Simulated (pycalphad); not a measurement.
Computed with pycalphad from the COST 507 light-alloy database (1999), at 1 atm. The database dates from 1999; later assessments differ in places, in temperatures and in the compounds included. Amounts are mole fractions of atoms.

Problem. Give the equilibrium state of Al-0.57Sn-0.83Zn (at.%) at 875 K.

Solution. FCC_A1, fraction 0.967, with 0.17 Sn, 0.77 Zn at.%; LIQUID, fraction 0.033, with 12.2 Sn, 2.6 Zn at.%.

Problem. Give the equilibrium state of Al-0.57Sn-0.83Zn (at.%) at 400 K.

Solution. FCC_A1, fraction 0.994, with <0.01 Sn, 0.83 Zn at.%; BCT_A5, fraction 0.006, with 99.64 Sn, 0.14 Zn at.%.

FCC_A1 is fcc; BCT_A5 is bct (Sn).
